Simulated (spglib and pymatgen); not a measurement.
V2O3F: a form to analyse

This cell was written in a non-standard basis with a shifted origin.

```xyz
12
Lattice="-4.4337 -4.7195 3.8370 -1.7805 -8.1468 2.2178 -0.4496 -2.8096 5.2106" Properties=species:S:1:pos:R:3 pbc="T T T"
F     -2.6875    -6.2343     3.9249
F     -1.0912    -2.3224     2.7899
O     -4.5117    -8.2641     4.3641
O     -5.2565   -11.7541     5.8002
O     -2.9351    -7.6340     6.5310
O     -5.4813   -13.1590     8.4054
O     -1.2932    -3.7324     5.3943
O     -4.7365    -9.6689     6.9694
V     -4.3310    -8.0429     7.8812
V     -4.7822   -11.4886     7.6753
V     -5.2107    -9.9344     5.0942
V     -4.1062    -6.6381     5.2759
```

Problem. Determine the space group and list the independent atoms.

Solution. Orthorhombic, point group mmm, Pearson symbol oS24; the primitive cell holds 12 atoms. Sites, in one of the equivalent choices of origin:

Space group Cmcm (No. 63); a = 6.262 Å, b = 6.813 Å, c = 5.937 Å, α = β = γ = 90.00°

```json
[
 {"atom": "V", "site": "4a", "symmetry": "2/m..", "x": "0.0000", "y": "0.0000", "z": "0.0000"},
 {"atom": "V", "site": "4c", "symmetry": "m2m", "x": "0.0000", "y": "0.4508", "z": "0.2500"},
 {"atom": "O", "site": "4c", "symmetry": "m2m", "x": "0.0000", "y": "0.1934", "z": "0.2500"},
 {"atom": "O", "site": "8e", "symmetry": "2..", "x": "0.3046", "y": "0.0000", "z": "0.0000"},
 {"atom": "F", "site": "4c", "symmetry": "m2m", "x": "0.0000", "y": "0.1968", "z": "0.7500"}
]
```

Coordinates from mp-755587 of the Materials Project (computed, not measured). Analysis: spglib and pymatgen, 0.01 Å.
